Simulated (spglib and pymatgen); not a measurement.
# Ca4Al6CrO16 structure problem

Space group I-4 (No. 82); a = 9.3053 Å, b = 9.3053 Å, c = 9.4356 Å, α = 90.00°, β = 90.00°, γ = 90.00°

```tsv
atom	site	symmetry	x	y	z
Ca	8g	1	0.2042	0.2228	0.2163
Al	8g	1	0.4953	0.2490	0.0036
Al	2d	-4..	0.5000	0.0000	0.2500
Al	2c	-4..	0.0000	0.5000	0.2500
Cr	2a	-4..	0.0000	0.0000	0.0000
O	8g	1	0.4385	0.1530	0.1558
O	8g	1	0.1512	0.4539	0.1485
O	8g	1	0.1558	0.1514	0.4463
O	8g	1	0.0080	0.8537	0.1017
```

Primitive lattice vectors (Å):
```
-4.6526   4.6526   4.7178
 4.6526  -4.6526   4.7178
 4.6526   4.6526  -4.7178
```

Question: Give the reciprocal lattice vectors (with 2π) and the volume of the Brillouin zone.

Answer: rows in 1/Å:
```
0.0000  0.6752  0.6659
0.6752  0.0000  0.6659
0.6752  0.6752  0.0000
```

Zone volume 0.6072 Å⁻³.

Question: How many irreducible k-points remain of a Γ-centred 4×4×4 mesh, with time reversal?

Answer: 14 of 64.

Question: Give a standard band path and its points in this reciprocal basis.

Answer: Several could match; the one computed here: the path of Hinuma et al. (seekpath, lattice type tI2): Γ–X, X–P, P–N, N–Γ, Γ–M, M–S, S_0–Γ, X–R, G–M.

```json
[
 {"point": "Γ", "k1": "0.0000", "k2": "0.0000", "k3": "0.0000"},
 {"point": "X", "k1": "0.0000", "k2": "0.0000", "k3": "0.5000"},
 {"point": "P", "k1": "0.2500", "k2": "0.2500", "k3": "0.2500"},
 {"point": "N", "k1": "0.0000", "k2": "0.5000", "k3": "0.0000"},
 {"point": "M", "k1": "0.5000", "k2": "0.5000", "k3": "-0.5000"},
 {"point": "S", "k1": "0.4931", "k2": "0.5069", "k3": "-0.4931"},
 {"point": "S_0", "k1": "-0.4931", "k2": "0.4931", "k3": "0.4931"},
 {"point": "R", "k1": "-0.4863", "k2": "0.4863", "k3": "0.5000"},
 {"point": "G", "k1": "0.5000", "k2": "0.5000", "k3": "-0.4863"}
]
```

Structure: Materials Project mp-1227669, relaxed with DFT. Worked out with spglib and pymatgen to 0.01 Å.
